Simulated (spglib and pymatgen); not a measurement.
A powder of Mg(InS$_{2}$)$_{2}$ is cubic.

Simulated powder pattern, Co Kα, λ = 1.79026 Å (kinematic, ideal powder, no thermal factors, no anomalous dispersion; the 18 strongest lines at most, above 1 %, up to 2θ = 90°):

| 2θ (°) | I/Imax (%) |
|---|---|
| 16.50 | 100 |
| 27.10 | 3.1 |
| 31.89 | 94 |
| 33.35 | 16 |
| 38.70 | 93 |
| 42.34 | 18 |
| 47.89 | 1.1 |
| 50.99 | 41 |
| 55.89 | 81 |
| 58.69 | 22 |
| 65.81 | 12 |
| 66.67 | 8.8 |
| 70.05 | 20 |
| 72.54 | 12 |
| 79.04 | 20 |
| 83.02 | 13 |
| 85.39 | 1.4 |

Problem. What lattice and cell parameters give these lines?

Solution. With 1/d² = (h² + k² + l²)/a², the values of sin²θ stand in the ratios 3 : 8 : 11 : 12 : 16 : 19 : 24 : 27 : 32 : 35 : 43 : 44 : 48 : 51 : 59 : 64 : 67. Centring F, a = 10.8052 Å, b = 10.8052 Å, c = 10.8052 Å, α = 90.00°, β = 90.00°, γ = 90.00°. Lines: 16.50° (111), 27.10° (220), 31.89° (311), 33.35° (222), 38.70° (400), 42.34° (331), 47.89° (422), 50.99° (511)+(333), 55.89° (440), 58.69° (531), 65.81° (533), 66.67° (622), 70.05° (444), 72.54° (551)+(711), 79.04° (731)+(553), 83.02° (800), 85.39° (733). The structure behind the pattern has space group Fd-3m, origin choice 1 (No. 227); the lines alone need not fix it.

Coordinates from mp-20493 of the Materials Project (computed, not measured). Analysis: spglib and pymatgen, 0.01 Å.
